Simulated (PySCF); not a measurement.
Gas-phase reaction: 3 AlCH₃ + 3 C₃H₄ (propyne) = 3 AlH₃ + 2 C₆H₆

Energies from PySCF, thermal terms from the rigid-rotor harmonic-oscillator model, ideal gas at 1 bar. † marks an energy on the PBE0/def2-TZVP geometry and frequencies; other levels use their own. 6-31G* has spherical d functions here. All species are closed-shell singlets. B3LYP is the form with VWN-RPA correlation. AlCH₃, AlH₃: computed as isolated molecules; such fragments, hydroxides, amides, oligomers or adducts are transient or little studied in the gas. The harmonic model lacks anharmonicity and excited electronic states, which grow with temperature; levels with a mode under 35 cm⁻¹ are left out.

ΔH° and ΔS° at 298 K: B3LYP/6-31G* -596 kJ, -303 J/K; B3LYP/def2-TZVP† -548 kJ, -301 J/K; BLYP/def2-TZVP† -510 kJ, -301 J/K; HF/6-31G* -585 kJ, -296 J/K; M06-2X/def2-TZVP† -491 kJ, -301 J/K.

With the heat capacities included, give log10 K (1 bar) at 800, 1000, 1200, 1400, 1800 K from B3LYP/6-31G*, B3LYP/def2-TZVP†, BLYP/def2-TZVP†, HF/6-31G*, M06-2X/def2-TZVP†.


```json
[
 {"T (K)": "800", "B3LYP/6-31G*": "22.8", "B3LYP/def2-TZVP†": "19.7", "BLYP/def2-TZVP†": "17.3", "HF/6-31G*": "22.5", "M06-2X/def2-TZVP†": "16.0"},
 {"T (K)": "1000", "B3LYP/6-31G*": "15.1", "B3LYP/def2-TZVP†": "12.6", "BLYP/def2-TZVP†": "10.7", "HF/6-31G*": "14.9", "M06-2X/def2-TZVP†": "9.7"},
 {"T (K)": "1200", "B3LYP/6-31G*": "10.0", "B3LYP/def2-TZVP†": "8.0", "BLYP/def2-TZVP†": "6.3", "HF/6-31G*": "9.9", "M06-2X/def2-TZVP†": "5.5"},
 {"T (K)": "1400", "B3LYP/6-31G*": "6.5", "B3LYP/def2-TZVP†": "4.7", "BLYP/def2-TZVP†": "3.3", "HF/6-31G*": "6.4", "M06-2X/def2-TZVP†": "2.6"},
 {"T (K)": "1800", "B3LYP/6-31G*": "1.8", "B3LYP/def2-TZVP†": "0.4", "BLYP/def2-TZVP†": "-0.7", "HF/6-31G*": "1.8", "M06-2X/def2-TZVP†": "-1.3"}
]
```
